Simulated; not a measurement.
**Converging the plane-wave cutoff: MgI2 (P3m1, 3 atoms in the cell)**

```xyz
3
Lattice="2.0854 -3.6120 0.0000 2.0854 3.6120 0.0000 0.0000 0.0000 6.8943" Properties=species:S:1:pos:R:3 pbc="T T T"
Mg     0.0000     0.0000     0.0500
I      2.0854     1.2040     1.6684
I      2.0854    -1.2040     5.2259
```

Computed with PBE (plane waves, PAW).

Base settings: basis.ecutwfc = 420 eV; kpoints.mp_grid.grid = 7 7 4; hamiltonian.xc = pbe; hamiltonian.pseudopotentials = {kind: paw} (the program's default PAW files); scf.occupations.method = fermi_dirac; scf.occupations.width = 0.01 eV.

The second cell is the first with its lattice scaled by 0.98.

The mesh stays at the base's, so the ladder's end is converged at best in this setting alone.

The first pressure column holds the program's estimate of the finite-basis (Pulay) stress, which hides part of the cutoff error; the other is without it.

Only quantities that move along the ladder and can be compared are tabulated.

The count of work is k-points × plane waves × bands × iterations; it is no time. 

The starting cell has typed, rounded lattice constants, without a prior relaxation at this level. Its lattice was rescaled by up to half a per cent. One atom was moved a little off its site on purpose.

Steps (basis.ecutwfc): 145 eV; 170 eV; 190 eV; 210 eV; 230 eV; 250 eV; 295 eV; 335 eV; 380 eV; 420 eV; 460 eV; 505 eV; 565 eV; 630 eV; 735 eV; 840 eV; 1010 eV.

**Question.** What is the coarsest basis.ecutwfc that holds the energy of the compressed cell less the first within 1 meV/atom of the last step, with all finer ones?

**Answer.** 295 eV, at 0.14 of the last step's count of work; the step before is off by 6.8 meV/atom.

**Question.** What is the coarsest basis.ecutwfc that holds the pressure without the Pulay estimate within 0.5 GPa of the last step, with all finer ones?

**Answer.** 335 eV, at 0.19 of the last step's count of work; the step before is off by 3.7 GPa.

**Question.** What is the coarsest basis.ecutwfc that holds the pressure within 1 GPa of the last step, with all finer ones?

**Answer.** 210 eV, at 0.093 of the last step's count of work; the step before is off by 2.4 GPa.

```tsv
basis.ecutwfc	free energy less the last step's (meV/atom)	energy of the compressed cell less the first (meV/atom)	pressure (GPa)	pressure without the Pulay estimate (GPa)	largest difference of a force vector from the last step's (eV/Å)	count of work / last
145 eV	69765.38	772.84	17.32	-1316.99	5.506	0.059
170 eV	24187.71	-54.67	-3.22	-544.93	1.808	0.083
190 eV	10232.86	22.49	3.30	-257.68	0.720	0.083
210 eV	4256.24	61.62	0.78	-119.60	0.217	0.093
230 eV	1774.91	16.19	0.90	-55.47	0.036	0.11
250 eV	707.05	31.39	0.81	-24.55	0.016	0.11
295 eV	74.91	25.09	0.90	-2.80	0.002	0.14
335 eV	7.09	24.62	0.91	0.45	0.001	0.19
380 eV	1.13	24.58	0.91	0.89	0.000	0.23
420 eV	0.78	24.58	0.90	0.89	0.000	0.27
460 eV	0.38	24.57	0.90	0.89	0.000	0.31
505 eV	0.18	24.57	0.90	0.90	0.000	0.36
565 eV	0.13	24.56	0.90	0.90	0.000	0.42
630 eV	0.09	24.56	0.90	0.90	0.000	0.50
735 eV	0.06	24.56	0.90	0.90	0.000	0.62
840 eV	0.03	24.56	0.90	0.90	0.000	0.75
1010 eV	0.00	24.56	0.90	0.90	0.000	1.0
```

The energy difference between the two cells stays within 1 meV/atom of the last step's from 295 eV on, the total only from 420 eV on: much of the error is common to both cells and cancels.

At the lowest cutoff the pressure without the Pulay estimate lies 1320 GPa under the last step's, the usual sign of Pulay stress in an incomplete plane-wave basis.

Keys are those of the program.
